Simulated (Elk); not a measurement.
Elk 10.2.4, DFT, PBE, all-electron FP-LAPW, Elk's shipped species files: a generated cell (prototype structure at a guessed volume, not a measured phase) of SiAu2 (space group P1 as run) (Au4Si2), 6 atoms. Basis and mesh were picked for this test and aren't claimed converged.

- cell = 4.21, 4.21, 6.42 Å; 90, 90, 90°
- task = ground state
- xctype = 20
- swidth = 0.001 Hartree
- k mesh (ngridk) = 4×4×4
- maxscl = 100
- rgkmax = 7 (default)
- empty states an atom (nempty) = 4 (default)
- epspot (Hartree) = 1e-06 (default)
- epsengy (Hartree) = 0.0001 (default)
- k-points after symmetry = 64
- largest matrix size = 464
- valence states = 90

Settings of this run: mixtype = 3, mixsdb = 5, broydpm = [0.4, 0.15], tefvit = true; 4 threads, 1 BLAS thread.

```
loop  total energy (Hartree)  RMS change in potential
----  ----------------------  -----------------------
1             -72133.2199722                        -
2             -76814.6450800             0.5506319924
3             -76909.9488768             0.5689871462
4             -76833.7249026             0.4233446621
5             -76794.0125181             0.1788985954
6             -76843.8661407             0.2270901159
7             -76835.7408838             0.1777320174
8             -76836.1940204             0.1762696062
9             -76783.0920746         0.3142182591E-01
10            -76773.3269484         0.3405122258E-01
11            -76777.3199687         0.9928791509E-02
12            -76772.3912010         0.7512341429E-02
13            -76773.8923595         0.3033385399E-02
14            -76772.5683164         0.1448112968E-02
…                          …                        …
51            -76772.3817528         0.4649747256E-03
52            -76772.3812298         0.4609113528E-03
53            -76772.3906947         0.4872417483E-03
54            -76772.3737429         0.4330536546E-03
55            -76772.3620387         0.3925168806E-03
56            -76772.3132971         0.3390554646E-03
57            -76772.2442058         0.1591254580E-03
58            -76772.2645523         0.1219747678E-03
…                          …                        …
93            -76772.2177908         0.8872458681E-05
94            -76772.2173439         0.7205716753E-05
95            -76772.2191899         0.1197867720E-04
96            -76772.2199018         0.1341887904E-04
97            -76772.2208104         0.1548625219E-04
98            -76772.2217839         0.1784268087E-04
99            -76772.2213479         0.1632021399E-04
100           -76772.2222590                        -
```

The run ended without self-consistency in 100 loops.

Problem. Which change of settings makes this cycle converge?

Solution. This is not unique; one that fits is tefvit = false (default) (20 self-consistent loops), all else kept. Counts are of single runs.
